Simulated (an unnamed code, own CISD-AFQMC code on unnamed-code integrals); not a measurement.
HGa, SMILES `[GaH]` (lower singlet) (charge 0, multiplicity 1). This singlet lies 2.07 eV below the relaxed triplet at the level composite: frozen-core CCSD(T) with HF/cc-pV5Z and the correlation energy extrapolated as X^-3 from cc-pVQZ and cc-pV5Z, plus CCSDT(Q) minus CCSD(T) in cc-pVTZ // B3LYP-D3(BJ)/def2-TZVP (unnamed code).

Cartesian coordinates (Å):
SMILES: [GaH]
```xyz
2

Ga     0.8445     0.0000     0.0000
H     -0.8445     0.0000     0.0000
```
Charge 0, spin multiplicity 1.

Frozen-core energies in cc-pVTZ from the unnamed code at a geometry from B3LYP-D3(BJ)/def2-TZVP; the HF reference has <S^2> = 0.00 and the T1 diagnostic is 0.012.

```
level    energy (Ha)
-------  -----------
HF       -1923.83746
MP2      -1923.97022
CCSD     -1923.98686
CCSD(T)  -1923.99417
```

Question: Estimate the energies of CCSDT, phaseless AFQMC, CISD trial (own CISD-AFQMC code on the unnamed code integrals; ±0.14 mHa) and CCSDT(Q), and give each level's difference from CCSDT(Q).

Answer: 
```csv
level,energy (Ha),difference from CCSDT(Q) (mHa)
MP2,-1923.97022,23.55
CCSD,-1923.98686,6.90
CCSD(T),-1923.99417,-0.40
CCSDT,-1923.99419,-0.42
"phaseless AFQMC, CISD trial (own CISD-AFQMC code on the unnamed code integrals; ±0.14 mHa)",-1923.99362,0.14
CCSDT(Q),-1923.99377,0.00
```
